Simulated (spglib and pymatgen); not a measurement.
```cif
data_Ca2Ga4P4
_chemical_formula_sum 'Ca2 Ga4 P4'
_space_group_name_H-M_alt 'P63/mmc'
_space_group_IT_number 194
_space_group_name_Hall '-P 6c 2c'
_cell_length_a 3.84094
_cell_length_b 3.84094
_cell_length_c 16.40002
_cell_angle_alpha 90.000
_cell_angle_beta 90.000
_cell_angle_gamma 120.000
loop_
_atom_site_label
_atom_site_type_symbol
_atom_site_symmetry_multiplicity
_atom_site_Wyckoff_symbol
_atom_site_fract_x
_atom_site_fract_y
_atom_site_fract_z
_atom_site_occupancy
Ca1 Ca 2 a 0.00000 0.00000 0.00000 1
Ga1 Ga 4 f 0.33333 0.66667 0.17547 1
P1 P 4 f 0.66667 0.33333 0.11548 1
```

Task: Decompose the zone-centre vibrations into irreducible representations and say which are IR or Raman active.

Result: Point group 6/mmm, 10 atoms in the primitive cell, 30 modes. Γ = 2A1g + 2B1g + 2E1g + 2E2g + 3A2u + 3B2u + 3E1u + 3E2u. Acoustic: A2u + E1u. IR active: 2A2u + 2E1u. Raman active: 2A1g + 2E1g + 2E2g. Silent: 2B1g + 3B2u + 3E2u. (Labels as in phonopy's character tables, standard setting.)

Coordinates from mp-1078849 of the Materials Project (computed, not measured). By spglib and pymatgen, symprec 0.01 Å.
